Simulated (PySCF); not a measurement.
Gas-phase reaction: 3 HCOOH = CO2 + 3 O + CH3OCH3

Method: PySCF energies (xtb for GFN2) plus ideal-gas RRHO corrections (1 bar). 'Table' is the NASA 1993 thermochemical table (part measured, part estimated). † marks an energy on the PBE0/def2-TZVP geometry and frequencies; other levels use their own. MP2 and CCSD(T) freeze the core. Open shells (unrestricted): O (multiplicity 3); the rest are closed-shell singlets. GFN2 has no spin-polarisation term. Spin-orbit splitting is ignored; it lowers the true energy and changes the entropy of O. MP2 isn't extrapolated to the basis-set limit. CCSD(T) isn't extrapolated to the basis-set limit.

```csv
level,"ΔH°(298 K), kJ"
table,1305.6
BLYP/def2-TZVP†,___
CCSD(T)/def2-SVP†,1186.1
GFN2-xTB,2221.6
M06-2X/def2-TZVP†,1299.0
MP2/def2-SVP†,___
PBE0/def2-SVP†,___
r2SCAN/def2-TZVP†,1302.6
LDA/def2-TZVP†,___
```

Problem. Some entries are withheld; supply them.

Solution. 
- BLYP/def2-TZVP†, ΔH°(298 K), kJ: 1335.9
- MP2/def2-SVP†, ΔH°(298 K), kJ: 1270.4
- PBE0/def2-SVP†, ΔH°(298 K), kJ: 1304.6
- LDA/def2-TZVP†, ΔH°(298 K), kJ: 1678.7
